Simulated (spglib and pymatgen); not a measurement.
```yaml
crystal:
  lattice:
    - [3.41376, -4.34269, 0.00000]
    - [3.41376, 4.34269, 0.00000]
    - [-2.92074, 0.00000, 6.63095]
  atoms:
    - { symbol: Na, position: [0.33660, 0.66340, 0.25000] }
    - { symbol: Na, position: [0.66340, 0.33660, 0.75000] }
    - { symbol: Zn, position: [0.00000, 0.00000, 0.00000] }
    - { symbol: Zn, position: [0.00000, 0.00000, 0.50000] }
    - { symbol: S, position: [0.67964, 0.32036, 0.25000] }
    - { symbol: S, position: [0.32036, 0.67964, 0.75000] }
    - { symbol: O, position: [0.87887, 0.32249, 0.14222] }
    - { symbol: O, position: [0.12113, 0.67751, 0.85778] }
    - { symbol: O, position: [0.67751, 0.12113, 0.35778] }
    - { symbol: O, position: [0.32249, 0.87887, 0.64222] }
    - { symbol: O, position: [0.41324, 0.25776, 0.10096] }
    - { symbol: O, position: [0.58676, 0.74224, 0.89904] }
    - { symbol: O, position: [0.74224, 0.58676, 0.39904] }
    - { symbol: O, position: [0.25776, 0.41324, 0.60096] }
    - { symbol: F, position: [0.08574, 0.91426, 0.25000] }
    - { symbol: F, position: [0.91426, 0.08574, 0.75000] }
```

Convert this structure to an XYZ file.


```xyz
16
Lattice="3.4138 -4.3427 0.0000 3.4138 4.3427 0.0000 -2.9207 0.0000 6.6310" Properties=species:S:1:pos:R:3 pbc="T T T"
Na     2.6836     1.4192     1.6577
Na     1.2232    -1.4192     4.9732
Zn     0.0000     0.0000     0.0000
Zn    -1.4604     0.0000     3.3155
S      2.6836    -1.5602     1.6577
S      1.2232     1.5602     4.9732
O      3.6858    -2.4162     0.9431
O      0.2210     2.4162     5.6879
O      1.6814    -2.4162     2.3724
O      2.2254     2.4162     4.2585
O      1.9958    -0.6752     0.6695
O      1.9110     0.6752     5.9615
O      3.3714    -0.6752     2.6460
O      0.5354     0.6752     3.9849
F      2.6836     3.5980     1.6577
F      1.2232    -3.5980     4.9732
```

Structure: Materials Project mp-1189154, relaxed with DFT. Analysis: spglib and pymatgen, 0.01 Å.
